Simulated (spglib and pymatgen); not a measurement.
**Cs2MoSe4 in Pnma**

```cif
data_Cs8Mo4Se16
_chemical_formula_sum 'Cs8 Mo4 Se16'
_space_group_name_H-M_alt 'Pnma'
_space_group_IT_number 62
_space_group_name_Hall '-P 2ac 2n'
_cell_length_a 10.52460
_cell_length_b 7.54534
_cell_length_c 13.29249
_cell_angle_alpha 90.000
_cell_angle_beta 90.000
_cell_angle_gamma 90.000
loop_
_space_group_symop_operation_xyz
  'x, y, z'
  '-x, -y, -z'
  '-x+1/2, -y, z+1/2'
  'x+1/2, y, -z+1/2'
  'x+1/2, -y+1/2, -z+1/2'
  '-x+1/2, y+1/2, z+1/2'
  '-x, y+1/2, -z'
  'x, -y+1/2, z'
loop_
_atom_site_label
_atom_site_type_symbol
_atom_site_symmetry_multiplicity
_atom_site_Wyckoff_symbol
_atom_site_fract_x
_atom_site_fract_y
_atom_site_fract_z
_atom_site_occupancy
Cs1 Cs 4 c 0.04276 0.25000 0.83773 1
Cs2 Cs 4 c 0.33821 0.25000 0.10794 1
Mo1 Mo 4 c 0.24709 0.25000 0.42401 1
Se1 Se 4 c 0.21338 0.25000 0.59596 1
Se2 Se 4 c 0.46365 0.25000 0.38915 1
Se3 Se 8 d 0.15348 0.00134 0.35487 1
```

Describe the stacking of atomic layers parallel to (011) and the surface mesh of an ideal cut.

Surface mesh 10.525 Å × 15.285 Å, angle 90.0°, area 160.87 Å². The stacking repeats (up to a lateral shift) every 6.562 Å. Layers (atoms within 0.1 Å grouped), per mesh:

```json
[
 {"layer": "1", "height (Å)": "0.02", "atoms": "Se4 Cs2", "formal charge": "-6", "gap to next (Å)": "0.21"},
 {"layer": "2", "height (Å)": "0.23", "atoms": "Mo2", "formal charge": "+12", "gap to next (Å)": "1.15"},
 {"layer": "3", "height (Å)": "1.38", "atoms": "Se4", "formal charge": "-8", "gap to next (Å)": "0.41"},
 {"layer": "4", "height (Å)": "1.79", "atoms": "Cs2", "formal charge": "+2", "gap to next (Å)": "1.15"},
 {"layer": "5", "height (Å)": "2.94", "atoms": "Cs2", "formal charge": "+2", "gap to next (Å)": "0.41"},
 {"layer": "6", "height (Å)": "3.35", "atoms": "Se4", "formal charge": "-8", "gap to next (Å)": "1.15"},
 {"layer": "7", "height (Å)": "4.51", "atoms": "Mo2", "formal charge": "+12", "gap to next (Å)": "0.21"},
 {"layer": "8", "height (Å)": "4.72", "atoms": "Se4 Cs2", "formal charge": "-6", "gap to next (Å)": "1.86"}
]
```

With formal charges Cs +1, Mo +6, Se -2: the layers are charged, but a repeat unit that starts at layer 1 has no dipole, Tasker type II (non-polar for that cut).

The structure is the DFT-relaxed one (GGA, GGA+U or r2SCAN) of Materials Project entry mp-866654. (spglib and pymatgen; tolerance 0.01 Å.)
